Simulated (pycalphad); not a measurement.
An equivalent pycalphad script:

```python
from pycalphad import Database, equilibrium, calculate, variables as v
import numpy as np
db = Database('COST507.tdb')
comps = ['LI', 'MG', 'VA']
phases = ['BCC_A2', 'HCP_A3', 'LIQUID']
eq = equilibrium(db, comps, phases, {v.X('MG'): 0.384, v.T: np.arange(1150, 349, -40), v.P: 101325, v.N: 1}, output=['HM', 'SM'])
```

Computed with pycalphad from the COST 507 light-alloy database (1999), at 1 atm. These are 1990s assessments: newer ones move some temperatures and phases. Phase fractions are per mole of atoms. Diffusion is slow at the low end, where real alloys seldom reach equilibrium.

Results at three of the temperatures:

```
T = 1070.00 K, P = 101325 Pa, N = 1 mol of atoms
G = -59079 J/mol, H = 23998 J/mol, S = 77.64 J/(mol K)  (SER reference)
chemical potentials (J/mol): Li -57072, Mg -62298
phase             fraction      x(Li)      x(Mg)
LIQUID              1.0000     0.6160     0.3840
```

```
T = 910.00 K, P = 101325 Pa, N = 1 mol of atoms
G = -47046 J/mol, H = 19052 J/mol, S = 72.64 J/(mol K)  (SER reference)
chemical potentials (J/mol): Li -45426, Mg -49644
phase             fraction      x(Li)      x(Mg)
LIQUID              1.0000     0.6160     0.3840
```

```
T = 630.00 K, P = 101325 Pa, N = 1 mol of atoms
G = -28601 J/mol, H = 6317 J/mol, S = 55.43 J/(mol K)  (SER reference)
chemical potentials (J/mol): Li -25620, Mg -33383
phase             fraction      x(Li)      x(Mg)
BCC_A2              1.0000     0.6160     0.3840
```

Changes of the phase set, refined by bisection:

```
T (K)     phases above     phases below
-----  ---------------  ---------------
742.7           LIQUID  BCC_A2 + LIQUID
653.6  BCC_A2 + LIQUID           BCC_A2
```

BCC_A2 is bcc.
